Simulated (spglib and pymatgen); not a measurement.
**Zr3Sn: a form to analyse**

Space group Pm-3n (No. 223); a = b = c = 5.639 Å, α = β = γ = 90.00°

```tsv
atom	site	symmetry	x	y	z
Zr	6c	-4m.2	0.0000	0.5000	0.2500
Sn	2a	m-3.	0.0000	0.0000	0.0000
```

### Question
List the spots of the zero-order Laue zone for the beam along [112].

### Answer
one of each Friedel pair, out to 0.97 1/Å (kinematic intensities, thin crystal, no double diffraction; above 0.5 % of the strongest):

| hkl | g (1/Å) | d (Å) | I (%) |
|---|---|---|---|
| 2 0 -1 | 0.397 | 2.522 | 100 |
| 0 2 -1 | 0.397 | 2.522 | 100 |
| 2 2 -2 | 0.614 | 1.628 | 34 |
| 3 1 -2 | 0.664 | 1.507 | 41 |
| 1 3 -2 | 0.664 | 1.507 | 41 |
| 4 0 -2 | 0.793 | 1.261 | 28 |
| 0 4 -2 | 0.793 | 1.261 | 28 |
| 4 -2 -1 | 0.813 | 1.230 | 21 |
| 2 -4 1 | 0.813 | 1.230 | 21 |
| 4 2 -3 | 0.955 | 1.047 | 14 |
| 2 4 -3 | 0.955 | 1.047 | 14 |
| 5 -1 -2 | 0.971 | 1.029 | 17 |
| 1 -5 2 | 0.971 | 1.029 | 17 |

Structure: Materials Project mp-30876, relaxed with DFT. (spglib and pymatgen; tolerance 0.01 Å.)
